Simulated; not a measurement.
Output of an unnamed-code run (abridged):

```
WARN the atoms were moved onto the symmetric positions of the space group found under crystal.symmetry.tolerance 1.0e-5 (fractional …
WARN dft: RAYON_NUM_THREADS=1 ignored (pool sized by the plan → 1); use --threads N
Pseudopotentials: kind: paw
Pseudopotential: Hf, paw, valence charge 26
Pseudopotential: Ir, paw, valence charge 17
Crystal: 12 atoms, lattice volume = 393.723 Å³
Basis set: ecut = 420.4159175005146 eV, 7745 PW (Γ), exchange–correlation on 72×72×240 points (8 copies of the dense FFT grid, shifted against one another)
Bands: 144, of which v1, the nominal top of the filled ones, is band 120 counted from 1 (119 counted from 0)
Symmetry: 6 space group operations
Space group: P3m1 (ITA 156), of the structure as read, at distance tolerance 7.3e-5 Å
k-points: 10 of 64 (time reversal used)
Initial density: superposition of atomic densities (neutral atoms: chi_scale 0, normalization atom), corrected by the library's trained network
Initial wavefunctions: pseudopotential atomic-orbital guess
Eigensolver: davidson
Functional: x = pbe(κ = 0.804, μ = 0.2195149727645171), c = pbe(β = 0.06672455060314922)
SCF iter   1: F=—  HF=-158367.709352 eV  |F-HF|=—  |Δ(HF+E_count)|=         —  Δρ=1.79e-2  dr2=3.00e1  ethr=1.77e-3  ⟨swp⟩=6.0  Hψ=5120  notcnv=0
all-band conjugate gradients solve this SCF's bands
preconditioner: auto → LDOS
SCF iter   2: F=—  HF=-158367.252911 eV  |F-HF|=—  |Δ(HF+E_count)|=   4.56e-1  Δρ=7.61e-3  dr2=3.85e-1  ethr=1.77e-3  ⟨swp⟩=2.0  Hψ=1748  notcnv=0  defer=125
SCF iter   3: F=—  HF=-158367.255351 eV  |F-HF|=—  |Δ(HF+E_count)|=   2.44e-3  Δρ=5.54e-3  dr2=3.15e-1  ethr=1.60e-4  ⟨swp⟩=3.0  Hψ=2783  notcnv=0  defer=125
SCF iter   4: F=—  HF=-158367.212480 eV  |F-HF|=—  |Δ(HF+E_count)|=   4.29e-2  Δρ=1.44e-3  dr2=3.89e-2  ethr=1.31e-4  ⟨swp⟩=2.0  Hψ=2278  notcnv=0  defer=125
SCF iter   5: F=—  HF=-158367.211625 eV  |F-HF|=—  |Δ(HF+E_count)|=   8.55e-4  Δρ=6.01e-4  dr2=6.52e-3  ethr=1.62e-5  ⟨swp⟩=2.0  Hψ=1884  notcnv=0  defer=122
SCF iter   6: F=—  HF=-158367.210919 eV  |F-HF|=—  |Δ(HF+E_count)|=   7.06e-4  Δρ=2.36e-4  dr2=1.14e-3  ethr=2.72e-6  ⟨swp⟩=2.1  Hψ=2084  notcnv=0  defer=122
SCF iter   7: F=—  HF=-158367.210929 eV  |F-HF|=—  |Δ(HF+E_count)|=   1.01e-5  Δρ=9.36e-5  dr2=9.92e-5  ethr=4.73e-7  ⟨swp⟩=2.0  Hψ=1813  notcnv=0  defer=122
SCF iter   8: F=—  HF=-158367.210601 eV  |F-HF|=—  |Δ(HF+E_count)|=   3.28e-4  Δρ=3.88e-5  dr2=2.02e-5  ethr=4.13e-8  ⟨swp⟩=2.6  Hψ=2180  notcnv=0  defer=109
SCF iter   9: F=—  HF=-158367.210597 eV  |F-HF|=—  |Δ(HF+E_count)|=   4.18e-6  Δρ=2.30e-5  dr2=6.28e-6  ethr=8.42e-9  ⟨swp⟩=2.1  Hψ=2052  notcnv=0  defer=109
SCF iter  10: F=—  HF=-158367.210597 eV  |F-HF|=—  |Δ(HF+E_count)|=   9.57e-8  Δρ=1.07e-5  dr2=6.48e-7  ethr=2.62e-9  ⟨swp⟩=2.0  Hψ=2052  notcnv=0  defer=109
SCF iter  11: F=—  HF=-158367.210599 eV  |F-HF|=—  |Δ(HF+E_count)|=   2.69e-6  Δρ=4.50e-6  dr2=2.25e-7  ethr=4.17e-11  ⟨swp⟩=13.4  Hψ=7279  notcnv=0
SCF iter  12: F=-158367.210599 eV  HF=-158367.210599 eV  |F-HF|=1.42e-8  |Δ(HF+E_count)|=   3.78e-8  Δρ=1.42e-6  dr2=1.99e-8  ethr=4.17e-11  ⟨swp⟩=5.9  Hψ=5268  notcnv=0
SCF 1 converged in 12 iterations: F = -158367.210599 eV  dr2 = 1.99e-8
SCF converged after 12 iterations
Free energy (F): -158367.210599 eV
Harris-Foulkes:  -158367.210599 eV  (|F-HF|=1.42e-8)
Internal energy: -158367.057051 eV  (E = F + TS)
E sigma→0 (E₀):  -158367.133825 eV
Entropy (-TS):   -0.153549 eV (-12.796 meV/atom)
Fermi energy:    10.215964 eV
--- Per-component energies (eV) ---
  E_band       = -3673.750585
  E_kinetic    = 6682.939740
  E_local      = -220678.593337  (includes V_loc(G=0)·N_el)
  E_nonlocal   = -4389.475448
  E_hartree    = 107168.933172
  E_xc         = -3343.216813
  E_vxc        = -3464.271401  (∫ρ·V_xc dr)
  E_paw        = -101498.129188  (= ΣΔE_a)
  E_vpaw       = 3837.784973  (= ΣTr[D̂ρ^β])
  E_aug_tail   = 0.000513  (compensation charges beyond the density's cutoff)
  E_ewald      = 57690.484310
  E_smearing   = -0.153549  (= −TS)
  E_closure    = 0.000000  (closes the sum)
  Σ components = -158367.210599   (vs F -158367.210599, Δ=0.00e0)
--- Forces (eV/Å), atoms counted from 1 ---
  atom   1  Hf     0.00000000    -0.00000000     3.07986680
  atom   2  Hf     0.00000000    -0.00000000    -0.05474838
  atom   3  Hf    -0.00000000    -0.00000000    -0.09220613
  atom   4  Hf    -0.00000000     0.00000000    -0.84268448
  atom   5  Ir     0.00000000     0.00000000     1.06104141
  atom   6  Ir    -0.00000000     0.00000000    -0.98808699
  atom   7  Ir     0.18200411    -0.10508012    -1.15937361
  atom   8  Ir    -0.38804414    -0.22403739     0.43828949
  atom   9  Ir    -0.00000000     0.21016025    -1.15937361
  atom  10  Ir     0.38804414    -0.22403739     0.43828949
  atom  11  Ir    -0.18200411    -0.10508012    -1.15937361
  atom  12  Ir     0.00000000     0.44807477     0.43828949
  max |Σ_I F_I| component: 7.01e-5 eV/Å
--- Stress (GPa, compression-positive) ---
        8.127850       0.000000      -0.000000
        0.000000       8.127850       0.000000
       -0.000000       0.000000       1.310963
  P = ⅓ Tr σ = 5.8556 GPa (58.556 kbar)
  The stress holds the Pulay correction. Without it, at fixed plane waves, as pw.x and ABINIT print it: P = 5.8170 GPa
--- Band table (eV; the first three rows and the last of 10) ---
  k-point 0: bands = ["-82.5718", "-82.4148", "-82.3254", "-82.3254", "-82.1379", "-82.0475", "-82.0475", "-81.3491", "-53.0854", "-52.5026", "-52.1078", "-52.0360", "-40.2203", "-39.9547", "-39.6563", "-39.5640", "-39.5640", "-39.4475", "-39.4475", [...]
  k-point 1: bands = ["-82.5717", "-82.4120", "-82.3284", "-82.3255", "-82.1350", "-82.0504", "-82.0475", "-81.3491", "-53.0854", "-52.5026", "-52.1070", "-52.0368", "-40.1911", "-39.9339", "-39.6453", "-39.5616", "-39.5440", "-39.4468", "-39.4430", [...]
  k-point 2: bands = ["-82.5714", "-82.4044", "-82.3363", "-82.3255", "-82.1272", "-82.0584", "-82.0475", "-81.3491", "-53.0855", "-52.5027", "-52.1051", "-52.0388", "-40.1146", "-39.8839", "-39.6136", "-39.5511", "-39.4953", "-39.4435", "-39.4245", [...]
  k-point 9: bands = ["-82.5710", "-82.3825", "-82.3587", "-82.3255", "-82.1048", "-82.0810", "-82.0476", "-81.3491", "-53.0855", "-52.5027", "-52.1015", "-52.0426", "-39.9431", "-39.7669", "-39.5965", "-39.5177", "-39.4591", "-39.3944", "-39.3462", [...]
```

The structure:

```
CELL_PARAMETERS angstrom
      5.04536     0.00000     0.00000
     -2.52268     4.36941     0.00000
      0.00000     0.00000    17.85980
ATOMIC_POSITIONS crystal
  Hf 0.33333 0.66667 0.27996
  Hf 0.66667 0.33333 0.51476
  Hf 0.66667 0.33333 0.69052
  Hf 0.33333 0.66667 0.45572
  Ir 0.00000 0.00000 0.72004
  Ir 0.00000 0.00000 0.48524
  Ir 0.83049 0.16951 0.36784
  Ir 0.66097 0.83049 0.60264
  Ir 0.83049 0.66097 0.36784
  Ir 0.16951 0.83049 0.60264
  Ir 0.33903 0.16951 0.36784
  Ir 0.16951 0.33903 0.60264
```

Question: Reconstruct the input of this run.

Answer: Other spellings and defaults could give the same log, and not every line can be read from it. The input that was run (DFT, PBE, plane waves, default PAW files):

Input for the unnamed code:
```yaml
crystal:
  lattice:
    - [5.04535600, 0.00000000, 0.00000000]
    - [-2.52267800, 4.36940700, 0.00000000]
    - [0.00000000, 0.00000000, 17.85980000]
  atoms:
    - { symbol: Hf, position: [0.33333300, 0.66666700, 0.27995800] }
    - { symbol: Hf, position: [0.66666700, 0.33333300, 0.51475900] }
    - { symbol: Hf, position: [0.66666700, 0.33333300, 0.69052300] }
    - { symbol: Hf, position: [0.33333300, 0.66666700, 0.45572200] }
    - { symbol: Ir, position: [0.00000000, 0.00000000, 0.72004200] }
    - { symbol: Ir, position: [0.00000000, 0.00000000, 0.48524100] }
    - { symbol: Ir, position: [0.83048500, 0.16951500, 0.36783700] }
    - { symbol: Ir, position: [0.66097000, 0.83048500, 0.60263800] }
    - { symbol: Ir, position: [0.83048500, 0.66097000, 0.36783700] }
    - { symbol: Ir, position: [0.16951500, 0.83048500, 0.60263800] }
    - { symbol: Ir, position: [0.33903000, 0.16951500, 0.36783700] }
    - { symbol: Ir, position: [0.16951500, 0.33903000, 0.60263800] }
basis:
  ecutwfc: 30.9 Ry
kpoints:
  mp_grid:
    grid: [8, 8, 1]
hamiltonian:
  xc: pbe
  pseudopotentials:
    kind: paw
scf:
  occupations:
    method: gaussian
    width: 0.01 Ry
output:
  forces: true
  eigenvalues: true
  stress: true
```

The starting cell was generated: these elements placed on a structure prototype, without a prior relaxation; it need not be a known phase or ordering of this composition. The slab is cut from that crystal, and its faces are unrelaxed. Its lattice was rescaled in the plane by a random factor within 2.5 % of one. Spin-orbit coupling is off. Spin polarisation is off. The two faces of this cut differ, and no dipole correction was used. Forces in this geometry exceed 1 eV/Å.

The unnamed code is a quantum-chemistry and plane-wave program.
